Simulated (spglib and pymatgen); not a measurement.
Data:

```xyz
38
Lattice="7.1828 -7.2139 0.0000 7.1828 7.2139 0.0000 0.0000 0.0000 5.1412" Properties=species:S:1:pos:R:3 pbc="T T T"
Ca     7.1828     0.0000     2.5706
Ca     0.0000     0.0000     2.5706
Gd     3.5914     3.6069     2.5706
Gd     3.5914    -3.6069     2.5706
Gd    10.7742     0.0000     2.5706
Gd     3.5914     0.0000     2.5706
Ge     5.5624    -5.2546     5.1335
Ge     8.8033     5.2546     0.0077
Ge     8.8033    -1.9593     5.1335
Ge     5.5624     1.9593     0.0077
Ge     5.5624     5.2546     0.0077
Ge     8.8033    -5.2546     5.1335
Ge     8.8033     1.9593     0.0077
Ge     5.5624    -1.9593     5.1335
O      7.1828    -5.3484     0.8056
O      7.1828     5.3484     4.3356
O      7.1828    -1.8655     0.8056
O      7.1828     1.8655     4.3356
O      8.9613     3.6069     0.8174
O      5.4044    -3.6069     4.3237
O      5.4044     3.6069     0.8174
O      8.9613    -3.6069     4.3237
O      8.9124     0.8181     1.3120
O      5.4532    -0.8181     3.8292
O     12.6360    -0.8181     1.3120
O      1.7296     0.8181     3.8292
O      8.9124    -0.8181     3.8292
O      5.4532     0.8181     1.3120
O     12.6360     0.8181     3.8292
O      1.7296    -0.8181     1.3120
O      2.7639     1.9304     1.3120
O     11.6017    -1.9304     3.8292
O      4.4189    -1.9304     1.3120
O      9.9468     1.9304     3.8292
O      2.7639    -1.9304     3.8292
O     11.6017     1.9304     1.3120
O      4.4189     1.9304     3.8292
O      9.9468    -1.9304     1.3120
```

Problem. Determine the space group and list the independent atoms.

Solution. Orthorhombic, point group mmm, Pearson symbol oS76; the primitive cell holds 38 atoms. Sites, in one of the equivalent choices of origin:

Space group Cmme (No. 67); a = 14.366 Å, b = 14.428 Å, c = 5.141 Å, α = 90.00°, β = 90.00°, γ = 90.00°

| atom | site | symmetry | x | y | z |
|---|---|---|---|---|---|
| Ca | 4d | 2/m.. | 0.5000 | 0.5000 | 0.5000 |
| Gd | 4f | .2/m. | 0.2500 | 0.2500 | 0.5000 |
| Gd | 4b | 222 | 0.2500 | 0.5000 | 0.5000 |
| Ge | 16o | 1 | 0.3872 | 0.1358 | 0.0015 |
| O | 8m | m.. | 0.0000 | 0.1293 | 0.1567 |
| O | 8n | .m. | 0.3762 | 0.2500 | 0.1590 |
| O | 16o | 1 | 0.3796 | 0.0567 | 0.2552 |
| O | 16o | 1 | 0.1924 | 0.1338 | 0.2552 |

Coordinates from mp-1227314 of the Materials Project (computed, not measured). By spglib and pymatgen, symprec 0.01 Å.
